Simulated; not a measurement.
# GeH2 (model cell, started as rutile): following an unstable mode, part 2 of 2

Which phase does GeH2 (model cell, started as rutile) fall into along its unstable mode, and how much energy does it gain?

DFT PBEsol, scalar-relativistic, plane waves, PAW.

So far, highest frequency on the path or at a solved wavevector (cm⁻¹): step 2 (phonons on a q mesh) 1121. Also lowest frequency on the path (cm⁻¹): step 2 -829.

The structure was built from a prototype and need not be the compound's stable phase.

### Step 4. The mode frozen in, largest atomic shift 0.45 Å

The atoms are moved along the unstable eigenvector, the largest shift by 0.45 Å, with the cell fixed.

Contents of input.yaml:

```yaml
crystal:
  lattice:
    - [4.3161536403, 0.0, 3.2501309717]
    - [4.3161536403, 0.0, -3.2501309717]
    - [0.0, 4.3161536403, 3.2501309717]
  atoms:
    - { symbol: Ge, position: [0.0001208717, 0.0, -0.0001208717] }
    - { symbol: Ge, position: [0.4998791283, 0.5, 0.0001208717] }
    - { symbol: Ge, position: [0.25, 0.2496918015, 0.4996918015] }
    - { symbol: Ge, position: [0.75, 0.7503081985, 0.5003081985] }
    - { symbol: H, position: [0.0650756804, 0.2405034721, 0.3136748879] }
    - { symbol: H, position: [0.4349243196, 0.8787505683, 0.3055791525] }
    - { symbol: H, position: [-0.0731714158, 0.7594965279, 0.6944208475] }
    - { symbol: H, position: [0.5731714158, 0.1212494317, 0.6863251121] }
    - { symbol: H, position: [0.532517614, 0.287430657, 0.2006942306] }
    - { symbol: H, position: [0.0867364264, 0.712569343, 0.1800517291] }
    - { symbol: H, position: [0.967482386, 0.2332118445, 0.8199482709] }
    - { symbol: H, position: [0.4132635736, 0.7667881555, 0.7993057694] }
kpoints:
  mp_grid: { grid: [8, 8, 8] }
hamiltonian:
  xc: pbesol
scf:
  occupations: { method: methfessel_paxton, width: 0.15 }
output:
  forces: true
  stress: true
  eigenvalues: true
```

On the command line:

```
> dft run input.yaml --threads 8 --pin off --max-ram 14336MiB --backend cpu --events-out ev --progress --plain --runs-dir out
```

Numbers of over 12 decimals in the logs are rounded to 6 here.

The program printed:

```text
[...]
Crystal: 12 atoms, lattice volume = 121.095 Å³
Basis set: ecut = 420 eV, 2323 PW (Γ), exchange–correlation on 80×80×80 points (8 copies of the dense FFT grid, shifted against one another)
Bands: 44, of which v1, the nominal top of the filled ones, is band 32 counted from 1 (31 counted from 0)
Symmetry: 4 space group operations
[...]
k-points: 95 of 512 (time reversal used)
[...]
k-point 0: bands = [... 28 lower, 1.8969, 2.4178, 3.9734, 5.3598, 7.3999, 8.1207, 9.0117, 9.6960, ... 8 higher]
  k-point 1: bands = [... 28 lower, 2.6772, 2.9801, 4.0992, 5.5765, 7.1472, 8.2238, 9.0773, 9.3483, ... 8 higher]
  k-point 2: bands = [... 28 lower, 3.7350, 3.9950, 4.3323, 6.1194, 6.8439, 7.8491, 8.4897, 10.0680, ... 8 higher]
  k-point 94: bands = [... 28 lower, 3.0752, 3.0982, 6.1403, 7.1065, 9.7261, 9.8911, 10.1904, 10.8184, ... 8 higher]
[key lines of the parts left out:]
SCF converged after 8 iterations
Free energy (F): -17133.812059 eV
Fermi energy:    6.941250 eV
P = ⅓ Tr σ = 4.0764 GPa (40.764 kbar)
```

Elapsed: 5.6 s, on 8 threads of Arm Neoverse V2, shared host; peak memory 0.72 GiB; 43 s of CPU time.

This step gave:

| Item | Value |
| --- | --- |
| pressure | 4.076 GPa |
| energy from the undistorted cell | -26.29 meV/atom |

The energy, extrapolated to zero smearing, is -26.29 meV/atom against the undistorted cell.

The run ends at a pressure of 4.08 GPa, with forces up to 0.64 eV/Å.

### Step 5. Energy along the mode, all amplitudes (two of the runs are shown above)

An imaginary frequency means negative curvature, so the energy should fall and then rise again as anharmonic terms take over.

Numbers from this step:

- depth at the lowest point sampled: 26.29 meV/atom
- largest atomic shift at that point: 0.45 Å

The energy from the parent by largest atomic shift:

```
largest atomic shift (Å)  energy from the parent (meV/atom)
                   0.000                                  0
                   0.040                             -0.591
                   0.080                              -2.24
                   0.140                              -6.51
                   0.220                              -14.5
                   0.320                              -24.0
                   0.450                              -26.3
                   0.600                               1.01
```

Displacement at unit largest shift by atom:

```
atom   x (Å)   y (Å)   z (Å)   size
 Ge1   0.001  -0.001   0.000  0.001
 Ge2  -0.001   0.001   0.000  0.001
 Ge3  -0.003  -0.003   0.000  0.004
 Ge4   0.003   0.003   0.000  0.004
  H5  -0.039   0.039   0.998  1.000
  H6   0.039  -0.039  -0.998  1.000
  H7  -0.039   0.039  -0.998  1.000
  H8   0.039  -0.039   0.998  1.000
  H9   0.099   0.099  -0.392  0.416
 H10  -0.099  -0.099   0.392  0.416
 H11   0.099   0.099   0.392  0.416
 H12  -0.099  -0.099  -0.392  0.416
```

The lowest of the steps tried is at 0.45 Å, 26.3 meV/atom below the parent; the bottom of the well need not coincide with a step.

### Step 6. Relaxing from the distorted cell

Starting from the lowest point found, all atoms and the cell are let go, so that strain and other modes of the same symmetry can join in.

input.yaml: that of step 4 with these lines changed.

```diff
@@ -28 +28,6 @@
   eigenvalues: true
+relax:
+  adjacent_minimum: "off"
+  f_tol: 0.002
+  max_steps: 120
+  cell: { stress_tol: 0.03 }
```

The program printed:

```text
[...]
Crystal: 12 atoms, lattice volume = 121.095 Å³
Basis set: ecut = 420 eV, 2323 PW (Γ), exchange–correlation on 80×80×80 points (8 copies of the dense FFT grid, shifted against one another)
Bands: 44, of which v1, the nominal top of the filled ones, is band 32 counted from 1 (31 counted from 0)
Symmetry: 4 space group operations
[...]
k-points: 95 of 512 (time reversal used)
[...]
SCF iter   1: F=—  HF=-17133.832007 eV  |F-HF|=—  |Δ(HF+E_count)|=         —  Δρ=7.52e-3  dr2=5.71e-2  ethr=1.77e-3  ⟨swp⟩=5.7  Hψ=16060  notcnv=0  defer=27
[...]
SCF iter   8: F=-17133.812059 eV  HF=-17133.812059 eV  |F-HF|=1.50e-8  |Δ(HF+E_count)|=   4.72e-7  S|Δr|=    0.00e0  Δρ=7.75e-6  dr2=8.11e-8  ethr=1.56e-10  ⟨swp⟩=8.7  Hψ=18295  notcnv=0
SCF 1 converged in 8 iterations: F = -17133.812059 eV  dr2 = 8.11e-8
[...]
relax step   1: F+E_penalty+E_count = -17133.81205884 eV  Δ(F+E_penalty+E_count) = +0.000e0 eV  max|allowed force component| = 4.505e-1 eV/Å  Δτ_max = 0.0000 Å  P = +4.076 GPa  Ω = 121.095 Å³  (8 SCF iters, dr2 threshold 1.00e-7 eV, accepted)
Crystal: 12 atoms, lattice volume = 128.426 Å³
Basis set: ecut = 420 eV, 2539 PW (Γ), exchange–correlation on 80×80×80 points (8 copies of the dense FFT grid, shifted against one another)
[...]
SCF iter   7: F=-17134.146724 eV  HF=-17134.146724 eV  |F-HF|=1.37e-7  |Δ(HF+E_count)|=   5.43e-7  S|Δr|=    0.00e0  Δρ=8.53e-6  dr2=1.06e-7  ethr=1.87e-9  ⟨swp⟩=5.6  Hψ=15741  notcnv=0
SCF 2 converged in 7 iterations: F = -17134.146724 eV  dr2 = 1.06e-7
relax step   2: F+E_penalty+E_count = -17134.14672405 eV  Δ(F+E_penalty+E_count) = -3.347e-1 eV  max|allowed force component| = 5.014e-1 eV/Å  Δτ_max = 0.1005 Å  P = +0.142 GPa  Ω = 128.426 Å³  energy of the carried Pulay correction = -5.833e-3 eV  (7 SCF iters, dr2 threshold 1.20e-6 eV, accepted)
Crystal: 12 atoms, lattice volume = 132.251 Å³
Basis set: ecut = 420 eV, 2603 PW (Γ), exchange–correlation on 80×80×80 points (8 copies of the dense FFT grid, shifted against one another)
[...]
SCF iter   6: F=-17134.398717 eV  HF=-17134.398717 eV  |F-HF|=1.07e-7  |Δ(HF+E_count)|=   1.05e-6  S|Δr|=    0.00e0  Δρ=1.37e-5  dr2=2.35e-7  ethr=1.87e-9  ⟨swp⟩=6.5  Hψ=18397  notcnv=0
SCF 3 converged in 6 iterations: F = -17134.398717 eV  dr2 = 2.35e-7
[...]
relax step   3: F+E_penalty+E_count = -17134.39871735 eV  Δ(F+E_penalty+E_count) = -2.520e-1 eV  max|allowed force component| = 5.444e-1 eV/Å  Δτ_max = 0.1945 Å  P = -2.037 GPa  Ω = 132.251 Å³  energy of the carried Pulay correction = -8.742e-3 eV  (6 SCF iters, dr2 threshold 1.20e-6 eV, accepted)
[... from here on, the SCF cycles and remarks between the steps are left out ...]
relax step   4: F+E_penalty+E_count = -17134.54505552 eV  Δ(F+E_penalty+E_count) = -1.463e-1 eV  max|allowed force component| = 3.765e-1 eV/Å  Δτ_max = 0.1119 Å  P = -1.982 GPa  Ω = 133.497 Å³  energy of the carried Pulay correction = -9.671e-3 eV  (6 SCF iters, dr2 threshold 1.20e-6 eV, accepted)
relax step   5: F+E_penalty+E_count = -17134.62021643 eV  Δ(F+E_penalty+E_count) = -7.516e-2 eV  max|allowed force component| = 6.960e-2 eV/Å  Δτ_max = 0.0503 Å  P = +0.116 GPa  Ω = 129.963 Å³  energy of the carried Pulay correction = -7.012e-3 eV  (7 SCF iters, dr2 threshold 1.20e-6 eV, accepted)
relax step   6: F+E_penalty+E_count = -17134.62834041 eV  Δ(F+E_penalty+E_count) = -8.124e-3 eV  max|allowed force component| = 2.146e-2 eV/Å  Δτ_max = 0.0420 Å  P = -0.089 GPa  Ω = 128.540 Å³  energy of the carried Pulay correction = -5.921e-3 eV  (6 SCF iters, dr2 threshold 3.03e-7 eV, accepted)
relax step   7: F+E_penalty+E_count = -17134.62954351 eV  Δ(F+E_penalty+E_count) = -1.203e-3 eV  max|allowed force component| = 1.061e-2 eV/Å  Δτ_max = 0.0092 Å  P = +0.039 GPa  Ω = 128.014 Å³  energy of the carried Pulay correction = -5.514e-3 eV  (5 SCF iters, dr2 threshold 7.75e-8 eV, accepted)
relax step   8: F+E_penalty+E_count = -17134.62966951 eV  Δ(F+E_penalty+E_count) = -1.260e-4 eV  max|allowed force component| = 8.249e-4 eV/Å  Δτ_max = 0.0060 Å  P = +0.004 GPa  Ω = 128.081 Å³  energy of the carried Pulay correction = -5.566e-3 eV  (5 SCF iters, dr2 threshold 1.36e-8 eV, accepted)
relax step   9: F+E_penalty+E_count = -17134.65380201 eV  Δ(F+E_penalty+E_count) = -2.413e-2 eV  max|allowed force component| = 1.716e-3 eV/Å  Δτ_max = 0.0000 Å  P = +0.242 GPa  Ω = 128.081 Å³  stress off target by 6.42e-1 GPa  SCF on the basis re-selected at this cell (its energy is not comparable with the rows above)  (7 SCF iters)
relax step  10: F+E_penalty+E_count = -17134.65532096 eV  Δ(F+E_penalty+E_count) = -1.519e-3 eV  max|allowed force component| = 1.440e-2 eV/Å  Δτ_max = 0.0173 Å  P = -0.086 GPa  Ω = 129.248 Å³  energy of the carried Pulay correction = -8.827e-4 eV  (5 SCF iters, dr2 threshold 1.03e-6 eV, accepted)
relax step  11: F+E_penalty+E_count = -17134.65632928 eV  Δ(F+E_penalty+E_count) = -1.008e-3 eV  max|allowed force component| = 2.260e-3 eV/Å  Δτ_max = 0.0072 Å  P = +0.005 GPa  Ω = 128.734 Å³  energy of the carried Pulay correction = -4.748e-4 eV  (6 SCF iters, dr2 threshold 9.95e-8 eV, accepted)
relax step  12: F+E_penalty+E_count = -17134.65629082 eV  Δ(F+E_penalty+E_count) = +3.846e-5 eV  max|allowed force component| = 2.243e-4 eV/Å  Δτ_max = 0.0012 Å  P = +0.000 GPa  Ω = 128.799 Å³  energy of the carried Pulay correction = -5.282e-4 eV  (7 SCF iters, dr2 threshold 3.19e-10 eV, accepted)
[...]
SCF iter   6: F=-17134.656880 eV  HF=-17134.656880 eV  |F-HF|=0.00e0  |Δ(HF+E_count)|=  1.06e-10  S|Δr|=    0.00e0  Δρ=1.02e-7  dr2=2.10e-11  ethr=1.00e-12  ⟨swp⟩=3.0  Hψ=12939  notcnv=0
SCF 13 converged in 6 iterations: F = -17134.656880 eV  dr2 = 2.10e-11
relax step  13: F+E_penalty+E_count = -17134.65688011 eV  Δ(F+E_penalty+E_count) = -5.893e-4 eV  max|allowed force component| = 1.892e-4 eV/Å  Δτ_max = 0.0000 Å  P = -0.002 GPa  Ω = 128.799 Å³  stress off target by 5.50e-3 GPa  SCF on the basis re-selected at this cell (its energy is not comparable with the rows above)  (6 SCF iters)
[...]
SCF converged after 6 iterations
[...]
Free energy (F): -17134.656880 eV
[...]
Internal energy: -17134.659838 eV  (E = F + TS)
E sigma→0 (E₀):  -17134.657619 eV
Entropy (-TS):   0.002958 eV (0.246 meV/atom)
Fermi energy:    5.601537 eV
[...]
--- Forces (eV/Å), atoms counted from 1 ---
  atom   1  Ge     0.00017025    -0.00017025    -0.00000000
  atom   2  Ge    -0.00017025     0.00017025    -0.00000000
  atom   3  Ge    -0.00012017    -0.00012017    -0.00000000
  atom   4  Ge     0.00012017     0.00012017     0.00000000
  atom   5  H      0.00016225     0.00004137    -0.00000168
  atom   6  H      0.00004137     0.00016225     0.00000168
  atom   7  H     -0.00004137    -0.00016225     0.00000168
  atom   8  H     -0.00016225    -0.00004137    -0.00000168
  atom   9  H      0.00007553    -0.00018919     0.00000148
  atom  10  H      0.00018919    -0.00007553    -0.00000148
  atom  11  H     -0.00018919     0.00007553    -0.00000148
  atom  12  H     -0.00007553     0.00018919     0.00000148
  max |Σ_I F_I| component: 4.90e-17 eV/Å
--- Stress (GPa, compression-positive) ---
       -0.005116       0.000389      -0.000000
        0.000389      -0.005116       0.000000
       -0.000000       0.000000       0.003362
  P = ⅓ Tr σ = -0.0023 GPa (-0.023 kbar)
--- Band table (eV; the first three rows and the last of 95) ---
  k-point 0: bands = [... 28 lower, 1.8052, 2.4246, 2.4246, 3.9541, 5.1081, 8.2893, 8.8023, 9.2321, ... 8 higher]
  k-point 1: bands = [... 28 lower, 2.0485, 2.7293, 2.8710, 4.2392, 5.3520, 8.0499, 8.5463, 9.0040, ... 8 higher]
  k-point 2: bands = [... 28 lower, 2.6552, 3.5194, 3.6296, 4.8805, 6.0491, 7.3938, 7.4112, 8.1799, ... 8 higher]
  k-point 94: bands = [... 28 lower, 3.3197, 3.3198, 4.9217, 4.9218, 7.4526, 7.4528, 9.6264, 9.6266, ... 8 higher]
--- Relaxed structure (11 steps of the walk, 11 accepted, 2 SCFs on fresh bases) ---
  F+E_penalty+E_count = -17134.65688011 eV   max|allowed force component| = 1.892e-4 eV/Å   (the final SCF, on the basis selected at the relaxed cell)
  cell:  # Å, volume = 128.7986 Å³
    - [4.155899, -4.470309957615298e-5, 3.728645]
    - [4.155899, -4.470309957615298e-5, -3.728645]
    - [-4.470309957615298e-5, 4.155899, 3.728645]
  atoms:
    - { symbol: Ge, position: [-0.013991, 0, 0.013991] }
    - { symbol: Ge, position: [0.513991, 0.5, -0.013991] }
    - { symbol: Ge, position: [0.250000, 0.263998, 0.513998] }
    - { symbol: Ge, position: [0.750000, 0.736002, 0.486002] }
    - { symbol: H, position: [0.054272, 0.216882, 0.347504] }
    - { symbol: H, position: [0.445728, 0.901776, 0.271154] }
    - { symbol: H, position: [-0.130622, 0.783118, 0.728846] }
    - { symbol: H, position: [0.630622, 0.098224, 0.652496] }
    - { symbol: H, position: [0.466872, 0.380614, 0.228847] }
    - { symbol: H, position: [0.151767, 0.619386, 0.152514] }
    - { symbol: H, position: [1.033128, 0.195719, 0.847486] }
    - { symbol: H, position: [0.348233, 0.804281, 0.771153] }
```

The job ended after 81 s (8 threads; peak memory 0.82 GiB; 11 min of CPU time).

The steps of the relaxation:

```
step  energy less that of the first step (eV)  largest force component (eV/Å)  pressure (GPa)  volume (Å³)
   1                                   0.0000                          0.4505            4.08       121.09
   2                                  -0.3347                          0.5014            0.14       128.43
   3                                  -0.5867                          0.5444           -2.04       132.25
   4                                  -0.7330                          0.3765           -1.98       133.50
   5                                  -0.8082                          0.0696            0.12       129.96
   6                                  -0.8163                          0.0215           -0.09       128.54
   7                                  -0.8175                          0.0106            0.04       128.01
   8                                  -0.8176                          0.0008            0.00       128.08
  9*                                  -0.8417                          0.0017            0.24       128.08
  10                                  -0.8433                          0.0144           -0.09       129.25
  11                                  -0.8443                          0.0023            0.00       128.73
  12                                  -0.8442                          0.0002            0.00       128.80
 13*                                  -0.8448                          0.0002            0.00       128.80
```

Relaxation steps marked * repeat the geometry before them on a plane-wave basis chosen anew for their cell, so energy and pressure can jump there.

The run keeps the 4 symmetry operations that it works with, so distortions that break them were not tested.

```
     cell as run  before   after   change
           a (Å)   5.403   5.583   +3.3 %
           b (Å)   5.403   5.583   +3.3 %
           c (Å)   5.403   5.583   +3.3 %
           α (°)  111.21  116.49   +4.7 %
           β (°)   68.79   63.52   -7.7 %
           γ (°)   73.96   83.80  +13.3 %
volume (Å³/atom)   10.09   10.73   +6.4 %
```

The atoms that moved most (Å, as changes of fractional coordinates times the final cell):

```
atom      dx      dy      dz  length
 H11   0.117   0.114   0.487   0.514
  H9   0.114   0.117  -0.487   0.514
 H12  -0.114  -0.117  -0.487   0.514
 H10  -0.117  -0.114   0.487   0.514
  H7  -0.141   0.143  -0.174   0.265
  H8   0.143  -0.141   0.174   0.265
  H6   0.141  -0.143  -0.174   0.265
  H5  -0.143   0.141   0.174   0.265
```

Final coordinates:

```xyz
12
Lattice="4.1559 0.0000 3.7286 4.1559 0.0000 -3.7286 0.0000 4.1559 3.7286" Properties=species:S:1:pos:R:3 pbc="T T T"
Ge   -0.0581    0.0581    0.0000
Ge    4.2140   -0.0582    0.0000
Ge    2.1361    2.1361    1.8643
Ge    6.1757    2.0197    1.8643
H     1.1269    1.4442    0.6894
H     5.6001    1.1268   -0.6894
H     2.7117    3.0290   -0.6894
H     3.0290    2.7117    4.4180
H     3.5221    0.9510    1.1749
H     3.2048    0.6338   -1.1749
H     5.1069    3.5220    6.2824
H     4.7897    3.2048    1.1749
```

This step gave:

* pressure: -0.002290 GPa
* volume per atom: 10.73 Å³

The distorted start has space group I2_12_12_1; the relaxation ends in I-42d.

### Step 7. The phases reached

The phases reached along the modes that were followed are set side by side.

Energies are those of the first relaxation, on the mesh of the frozen mode; space group, volume and gap are those of the last relaxation. Phases, by row:

```
                   mode frozen in  space group  energy from parent (meV/atom)  volume (Å³/atom)  gap on mesh (eV)  lowest zone-centre optical mode (cm⁻¹)  largest shift (Å)
                           parent     P4_2/mnm                              0             10.09                 0                                       –                  –
      q = (0, 0, -0.5), 829i cm⁻¹         Cmcm                         -34.07             10.56                 0                                       –               0.46
      q = (0, 0, -0.5), 829i cm⁻¹     P4_12_12                         -121.2              11.8             0.877                                       –               0.92
      q = (0, 0, -0.5), 829i cm⁻¹     P4_32_12                         -121.2              11.8             0.877                                       –               0.92
q = (-0.5, -0.5, -0.5), 786i cm⁻¹         Imma                         -26.69              10.3                 0                                       –              0.467
q = (-0.5, -0.5, -0.5), 786i cm⁻¹        I-42d                         -96.72             10.73                 0                                       –              0.725
q = (-0.5, -0.5, -0.5), 786i cm⁻¹        I-42d                         -96.72             10.73                 0                                       –              0.725
```

### Step 8. Results

```yaml
unstable_mode_of_the_parent: q = (-0.5, -0.5, -0.5), 786i cm⁻¹
depth_at_the_lowest_point_sampled: 26.3 meV/atom
largest_atomic_shift_at_that_point: 0.45 Å
space_group_reached_within_0p01_a: I-42d
energy_gained_over_the_parent_first_relaxation_on_the_mesh_of_the_frozen_mode: 96.7 meV/atom
volume_per_atom_phase_reached: 10.7 Å³
```

In words: Along this mode the structure falls into I-42d, 96.7 meV/atom below the parent. At the parent's cell the well is 26.29 meV/atom deep on the steps tried, with its lowest point at a shift of 0.45 Å. Relaxing atoms and cell changes the gain by +70.43 meV/atom against the lowest step (energies at zero smearing). Most of the total comes from this relaxation. The modes of the phase reached were not computed on this path. Of the 6 patterns followed to their end from this parent, this one ends 24.5 meV/atom above the lowest, P4_12_12. Each path keeps the symmetry of its pattern, so a lower phase may lie along a pattern not tried. The q mesh stands for a supercell only 6.5 Å across, so branches between the solved wavevectors are rough. With no gap, or one that is small against the smearing, the frequencies hang on the k mesh and the smearing, most of all near Kohn anomalies. The starting cell was built on a prototype and not taken from a measurement, so the phase need not exist.

[Logs are printed without paths, hosts, clocks, repeated set-up lines and the standing remarks that a program may print on its own settings, such as how far it seeks lower states.]

[Hosts, paths, dates, database ids (printed as entryN), source tags and the programs' standing remarks are cut or masked in the printed files.]
